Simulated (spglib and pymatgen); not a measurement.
Space group P6₃/mmc (No. 194); a = b = 2.856 Å, c = 9.863 Å, α = β = 90.00°, γ = 120.00°

```csv
atom,site,symmetry,x,y,z
Re,4f,3m.,0.6667,0.3333,0.1084
C,2c,-6m2,0.3333,0.6667,0.2500
```

**Question.** Which lines does a powder of this crystal give with Cu Kα1 radiation (λ = 1.54056 Å)?

**Answer.** Simulated powder pattern, Cu Kα1, λ = 1.54056 Å (kinematic, ideal powder, no thermal factors, no anomalous dispersion; the 30 strongest lines at most, above 1 %, up to 2θ = 90°):

```csv
2θ (°),d (Å),I/Imax (%),hkl
17.97,4.931,8.2,(0002)
36.29,2.473,40,(1 0 -1 0)
36.41,2.466,39,(0004)
37.46,2.399,75,(1 0 -1 1)
40.78,2.211,1.8,(1 0 -1 2)
45.88,1.976,100,(1 0 -1 3)
52.35,1.746,22,(1 0 -1 4)
55.89,1.644,5.6,(0006)
59.93,1.542,4.3,(1 0 -1 5)
65.29,1.428,30,(1 1 -2 0)
68.33,1.372,1.8,(1 1 -2 2)
68.48,1.369,4.6,(1 0 -1 6)
77.06,1.237,4.7,(2 0 -2 0)
77.13,1.236,29,(1 1 -2 4)
77.33,1.233,2.8,(0008)
77.77,1.227,9.8,(2 0 -2 1)
77.98,1.224,25,(1 0 -1 7)
83.44,1.157,19,(2 0 -2 3)
88.35,1.105,5.4,(2 0 -2 4)
88.55,1.103,3.2,(1 0 -1 8)
```

Coordinates from mp-974437 of the Materials Project (computed, not measured). (spglib and pymatgen; tolerance 0.01 Å.)
